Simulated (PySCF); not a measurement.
Gas-phase reaction: Sb2 + 6 F → 2 SbF3

Energies from PySCF (xtb for GFN2), thermal terms from the rigid-rotor harmonic-oscillator model, ideal gas at 1 bar. † marks an energy on the PBE0/def2-TZVP geometry and frequencies; other levels use their own. MP2 and CCSD(T) freeze the core. Open shells (unrestricted): F (multiplicity 2, electronic degeneracy 6); the rest are closed-shell singlets. GFN2 has no spin-polarisation term. Spin-orbit splitting is ignored; it lowers the true energy and changes the entropy of F. Sb: scalar-relativistic def2 core potential, no spin-orbit coupling. MP2 isn't extrapolated to the basis-set limit; its ΔH°(298 K) is -2186.5 kJ in def2-SVP and -2412.2 kJ in def2-TZVPP. CCSD(T) isn't extrapolated to the basis-set limit; its ΔH°(298 K) is -2036.0 kJ in def2-SVP and -2270.9 kJ in def2-TZVPP. The harmonic model lacks anharmonicity and excited electronic states, which grow with temperature; levels with a mode under 35 cm⁻¹ are left out.

ΔH° and ΔS° at 298 K: CCSD(T)/def2-SVP† -2036 kJ, -613 J/K; CCSD(T)/def2-TZVPP† -2271 kJ, -613 J/K; GFN2-xTB -2388 kJ, -584 J/K; M06-2X/def2-TZVP† -2460 kJ, -613 J/K; MP2/def2-SVP† -2187 kJ, -613 J/K.

Problem. With the heat capacities included, give log10 K (1 bar) at 800, 1200, 1400, 1600, 2500 K from CCSD(T)/def2-SVP†, CCSD(T)/def2-TZVPP†, GFN2-xTB, M06-2X/def2-TZVP†, MP2/def2-SVP†.

Solution. 
```
T (K)  CCSD(T)/def2-SVP†  CCSD(T)/def2-TZVPP†  GFN2-xTB  M06-2X/def2-TZVP†  MP2/def2-SVP†
-----  -----------------  -------------------  --------  -----------------  -------------
800                100.6                116.0     125.3              128.3          110.5
1200                56.2                 66.5      73.4               74.7           62.8
1400                43.5                 52.3      58.5               59.4           49.2
1600                34.0                 41.7      47.4               47.9           38.9
2500                10.1                 15.0      19.4               18.9           13.2
```
